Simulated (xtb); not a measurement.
FSi, SMILES F[Si] (connectivity only; charge and spin as stated), charge +1, multiplicity 1. All values are semi-empirical tight-binding results from xtb (GFN2-xTB unless named), good for trends rather than for accurate numbers. Coordinates come from a GFN2-xTB optimisation.

Optimised geometry:

```xyz
2

Si     0.0000     0.0000    -0.6051
F      0.0000     0.0000     0.9413
```
Charge +1, spin multiplicity 1.

Computed properties:
```yaml
point_group_as_xtb_finds_it: C∞v
orbital_gap: 4.49 eV
static polarisability (D4 model): 34.2 bohr³
solvation energy, GFN2-xTB/ALPB(water): -53.7 kcal/mol
solvation energy, GFN2-xTB/ALPB(hexane): -33.7 kcal/mol
```

Problem. Give the atomic charges and the Wiberg bond orders between heavy atoms. (The exact figures need the calculation; the answer reports its results.)

Solution. charges (e) Si1 0.92, F2 0.08. Bond orders Si1–F2 1.72.
